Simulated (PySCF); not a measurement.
Gas-phase reaction: 3 SnF2 + 4 HO2 ⇌ 2 SnHF3 + Sn(OH)2 + 2 O3

Computed with PySCF (xtb for GFN2) and rigid-rotor harmonic-oscillator thermochemistry at 1 bar. † marks an energy on the PBE0/def2-TZVP geometry and frequencies; other levels use their own. MP2 and CCSD(T) freeze the core. Open shells (unrestricted): HO2 (multiplicity 2); the rest are closed-shell singlets. GFN2 has no spin-polarisation term. B3LYP is the form with VWN-RPA correlation. Sn: scalar-relativistic def2 core potential, no spin-orbit coupling. SnHF3, Sn(OH)2: computed as isolated molecules; such fragments, hydroxides, amides, oligomers or adducts are transient or little studied in the gas. MP2 isn't extrapolated to the basis-set limit; its ΔH°(298 K) is -305.1 kJ in def2-SVP and -317.4 kJ in def2-TZVPP. CCSD(T) isn't extrapolated to the basis-set limit; its ΔH°(298 K) is -100.1 kJ in def2-SVP and -136.9 kJ in def2-TZVPP. The harmonic model lacks anharmonicity and excited electronic states, which grow with temperature; levels with a mode under 35 cm⁻¹ are left out. Strong static correlation: O3. Internal rotation in Sn(OH)2 is treated as a harmonic vibration of one conformer, which makes the entropy rough. Warning, large T1 diagnostic: O3 (CCSD(T)/def2-TZVPP†).

ΔH° and ΔS° at 298 K: B3LYP/def2-TZVP† 15 kJ, -366 J/K; BLYP/def2-TZVP† -31 kJ, -366 J/K; CCSD(T)/def2-TZVPP† -137 kJ, -366 J/K; GFN2-xTB 102 kJ, -338 J/K; MP2/def2-SVP† -305 kJ, -366 J/K; PBE0/def2-QZVP† -21 kJ, -366 J/K.

Question: With the heat capacities included, give log10 K (1 bar) at 600, 1000, 1600, 1800, 2000 K from B3LYP/def2-TZVP†, BLYP/def2-TZVP†, CCSD(T)/def2-TZVPP†, GFN2-xTB, MP2/def2-SVP†, PBE0/def2-QZVP†.

Answer: 
```json
[
 {"T (K)": "600", "B3LYP/def2-TZVP†": "-20.1", "BLYP/def2-TZVP†": "-16.2", "CCSD(T)/def2-TZVPP†": "-6.9", "GFN2-xTB": "-26.1", "MP2/def2-SVP†": "7.7", "PBE0/def2-QZVP†": "-17.0"},
 {"T (K)": "1000", "B3LYP/def2-TZVP†": "-19.1", "BLYP/def2-TZVP†": "-16.7", "CCSD(T)/def2-TZVPP†": "-11.2", "GFN2-xTB": "-21.9", "MP2/def2-SVP†": "-2.4", "PBE0/def2-QZVP†": "-17.2"},
 {"T (K)": "1600", "B3LYP/def2-TZVP†": "-18.1", "BLYP/def2-TZVP†": "-16.6", "CCSD(T)/def2-TZVPP†": "-13.1", "GFN2-xTB": "-19.1", "MP2/def2-SVP†": "-7.6", "PBE0/def2-QZVP†": "-16.9"},
 {"T (K)": "1800", "B3LYP/def2-TZVP†": "-17.8", "BLYP/def2-TZVP†": "-16.5", "CCSD(T)/def2-TZVPP†": "-13.4", "GFN2-xTB": "-18.5", "MP2/def2-SVP†": "-8.6", "PBE0/def2-QZVP†": "-16.8"},
 {"T (K)": "2000", "B3LYP/def2-TZVP†": "-17.6", "BLYP/def2-TZVP†": "-16.4", "CCSD(T)/def2-TZVPP†": "-13.7", "GFN2-xTB": "-18.0", "MP2/def2-SVP†": "-9.3", "PBE0/def2-QZVP†": "-16.7"}
]
```
